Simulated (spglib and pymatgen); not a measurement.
Simulated powder pattern, Co Kα, λ = 1.79026 Å (kinematic, ideal powder, no thermal factors, no anomalous dispersion; the 14 strongest lines at most, above 1 %, up to 2θ = 90°):

```tsv
2θ (°)	I/Imax (%)
17.32	72
25.11	100
28.99	55
34.36	48
35.05	18
36.56	55
38.37	84
40.72	16
47.32	28
54.04	62
56.40	37
57.04	15
63.29	17
69.68	17
```

Problem. Pick the candidate that matches the pattern.
A. SnS, P-1 (No. 2), a = 4.0866 Å, b = 4.0892 Å, c = 10.9563 Å, α = 81.93°, β = 89.34°, γ = 89.99°
B. SnS, Cmcm (No. 63), a = 3.7494 Å, b = 11.8906 Å, c = 5.7075 Å, α = β = γ = 90.00°
C. SnS, Aem2 (No. 39), a = 22.4288 Å, b = 5.7845 Å, c = 5.9032 Å, α = β = γ = 90.00°
D. SnS, Fm-3m (No. 225), a = b = c = 5.8106 Å, α = β = γ = 90.00°

Solution. B, SnS, Cmcm (No. 63), a = 3.7494 Å, b = 11.8906 Å, c = 5.7075 Å, α = β = γ = 90.00°

Other candidates: SnS, DFT-relaxed, Materials Project mp-1876; SnS, DFT-relaxed, Materials Project mp-554134; SnS, DFT-relaxed, Materials Project mp-727322.

Coordinates from mp-1379 of the Materials Project (computed, not measured). Worked out with spglib and pymatgen to 0.01 Å.
